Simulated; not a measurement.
**Step by step: formation energy of CdO (wurtzite, P6₃mc) from the elements**

Consider the formation energy of CdO (wurtzite, P6₃mc) from the elements. Reaction: Cd (hcp) + 1/2 O2 (gas) → CdO (wurtzite). The sign is products less reactants. The value is per atom of the solid.

CdO (wurtzite, P6₃mc), 4 atoms in the cell, strained: lattice held at the given values; this is a cell whose start was taken from, or built on, an entry of a structure database, and that this text hasn't matched to a measured one. Conventional cell: a = 3.6439 Å, b = 3.6439 Å, c = 5.7285 Å, α = 90.00°, β = 90.00°, γ = 120.00°.

Method: PAW, neutral cells at 0 K with nuclei at rest, on structures from PBE. The program runs with its PAW set soft_1. A dispersion term (D3(BJ), or D4 for r2SCAN) was computed beside these levels and is taken off wherever the name lacks it. Space groups of crystals are read within 0.01 Å.

Total energies of the cells in eV, at zero smearing width. They compare only within one column; the weights balance every element.

```csv
cell,atoms,weight,PBE
CdO (wurtzite),4,+1,-17643.00654
Cd (hcp),2,−1,-16509.05184
O2 (gas),2,−1,-1129.95062
```

PBE: (-17643.00654) − (-16509.05184) − (-1129.95062) = -4.004 eV; dividing by 4 atoms gives -1.00 eV/atom.

What follows from the PBE value: A formula unit of CdO has 2 atoms, so it forms with -1.0010 × 2 = -2.002 eV, or -193.2 kJ/mol at 96.485 kJ/mol per eV.
